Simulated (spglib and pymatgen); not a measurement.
Space group I4₁32 (No. 214); a = b = c = 10.461 Å, α = β = γ = 90.00°

```json
[
 {"atom": "Ag", "site": "24f", "symmetry": "2..", "x": "0.0000", "y": "0.2500", "z": "0.3582"},
 {"atom": "Te", "site": "16e", "symmetry": ".3.", "x": "0.2703", "y": "0.2703", "z": "0.2703"},
 {"atom": "Au", "site": "8a", "symmetry": ".32", "x": "0.1250", "y": "0.1250", "z": "0.1250"}
]
```

Question: Expand the sites to the full conventional cell.

Answer: 48 atoms, in fractional coordinates:

```tsv
atom	x	y	z
Ag	0.0000	0.2500	0.3582
Ag	0.0000	0.2500	0.8918
Ag	0.0000	0.7500	0.1418
Ag	0.0000	0.7500	0.6082
Ag	0.1082	0.5000	0.2500
Ag	0.1418	0.0000	0.7500
Ag	0.2500	0.1082	0.5000
Ag	0.2500	0.3582	0.0000
Ag	0.2500	0.6418	0.5000
Ag	0.2500	0.8918	0.0000
Ag	0.3582	0.0000	0.2500
Ag	0.3918	0.5000	0.7500
Ag	0.5000	0.2500	0.1082
Ag	0.5000	0.2500	0.6418
Ag	0.5000	0.7500	0.3918
Ag	0.5000	0.7500	0.8582
Ag	0.6082	0.0000	0.7500
Ag	0.6418	0.5000	0.2500
Ag	0.7500	0.1418	0.0000
Ag	0.7500	0.3918	0.5000
Ag	0.7500	0.6082	0.0000
Ag	0.7500	0.8582	0.5000
Ag	0.8582	0.5000	0.7500
Ag	0.8918	0.0000	0.2500
Te	0.0203	0.4797	0.5203
Te	0.0203	0.5203	0.9797
Te	0.2297	0.2703	0.7297
Te	0.2297	0.7297	0.7703
Te	0.2703	0.2703	0.2703
Te	0.2703	0.7297	0.2297
Te	0.4797	0.4797	0.4797
Te	0.4797	0.5203	0.0203
Te	0.5203	0.0203	0.4797
Te	0.5203	0.9797	0.0203
Te	0.7297	0.2297	0.2703
Te	0.7297	0.7703	0.2297
Te	0.7703	0.2297	0.7297
Te	0.7703	0.7703	0.7703
Te	0.9797	0.0203	0.5203
Te	0.9797	0.9797	0.9797
Au	0.1250	0.1250	0.1250
Au	0.1250	0.8750	0.3750
Au	0.3750	0.1250	0.8750
Au	0.3750	0.8750	0.6250
Au	0.6250	0.3750	0.8750
Au	0.6250	0.6250	0.6250
Au	0.8750	0.3750	0.1250
Au	0.8750	0.6250	0.3750
```

Structure: Materials Project mp-5710, relaxed with DFT. By spglib and pymatgen, symprec 0.01 Å.
